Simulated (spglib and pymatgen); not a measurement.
```
BaCe2ZnS5
1.0
   -3.93563     3.93563     6.86974
    3.93563    -3.93563     6.86974
    3.93563     3.93563    -6.86974
Ba Ce Zn S
2 4 2 10
Direct
  0.25000   0.25000   0.00000
  0.75000   0.75000   0.00000
  0.34082   0.15918   0.50000
  0.65918   0.84082   0.50000
  0.15918   0.65918   0.81836
  0.84082   0.34082   0.18164
  0.75000   0.25000   0.50000
  0.25000   0.75000   0.50000
  0.48329   0.98329   0.19916
  0.51671   0.01671   0.80084
  0.98329   0.78413   0.50000
  0.01671   0.21587   0.50000
  0.78413   0.28413   0.80084
  0.21587   0.71587   0.19916
  0.28413   0.48329   0.50000
  0.71587   0.51671   0.50000
  0.50000   0.50000   0.00000
  0.00000   0.00000   0.00000
```

Problem. Give the reciprocal lattice vectors (with 2π) and the volume of the Brillouin zone.

Solution. rows in 1/Å:
```
0.0000  0.7982  0.4573
0.7982  0.0000  0.4573
0.7982  0.7982  0.0000
```

Zone volume 0.5828 Å⁻³.

Problem. Reduce the Γ-centred 4×4×4 Monkhorst–Pack mesh by symmetry and time reversal: how many points are left?

Solution. 13 of 64.

Problem. Give a standard band path and its points in this reciprocal basis.

Solution. This is not unique; one that fits is the path of Hinuma et al. (seekpath, lattice type tI2): Γ–X, X–P, P–N, N–Γ, Γ–M, M–S, S_0–Γ, X–R, G–M.

| point | k1 | k2 | k3 |
|---|---|---|---|
| Γ | 0.0000 | 0.0000 | 0.0000 |
| X | 0.0000 | 0.0000 | 0.5000 |
| P | 0.2500 | 0.2500 | 0.2500 |
| N | 0.0000 | 0.5000 | 0.0000 |
| M | 0.5000 | 0.5000 | -0.5000 |
| S | 0.3321 | 0.6679 | -0.3321 |
| S_0 | -0.3321 | 0.3321 | 0.3321 |
| R | -0.1641 | 0.1641 | 0.5000 |
| G | 0.5000 | 0.5000 | -0.1641 |

The structure is the DFT-relaxed one (GGA, GGA+U or r2SCAN) of Materials Project entry mp-16453. Worked out with spglib and pymatgen to 0.01 Å.
